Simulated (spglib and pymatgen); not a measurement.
Film: LaCeN2, R-3m, hexagonal axes (No. 166), a = b = 3.6536 Å, c = 17.9811 Å, α = β = 90.00°, γ = 120.00°.

Substrate: AlN, P6₃mc (No. 186), a = b = 3.1286 Å, c = 5.0170 Å, α = β = 90.00°, γ = 120.00°; face (001).

Find a small coincidence cell for low-index faces of LaCeN2 on AlN (001), and its misfit.

One answer among several that fit: lattice matching after Zur and McGill, cells up to 250 Å², about 3 % in length and 1 % in angle, strain as put on the film; geometry alone, chemistry at the interface ignored.

| film face | film meshes | substrate meshes | area (Å²) | side 1 (Å) | side 2 (Å) | angle (°) | strain 1 (%) | strain 2 (%) |
|---|---|---|---|---|---|---|---|---|
| (001) | 3 | 4 | 33.9 | 6.26 | 6.26 | 60.0 | -1.1 | -1.1 |
| (100) | none | – | – | – | – | – | – | – |
| (110) | none | – | – | – | – | – | – | – |
| (012) | 3 | 8 | 67.8 | 6.26 | 10.84 | 90.0 | -1.5 | -1.1 |

AlN: Structure: Materials Project mp-661, relaxed with DFT.

Coordinates from mp-1222918 of the Materials Project (computed, not measured). (spglib and pymatgen; tolerance 0.01 Å.)
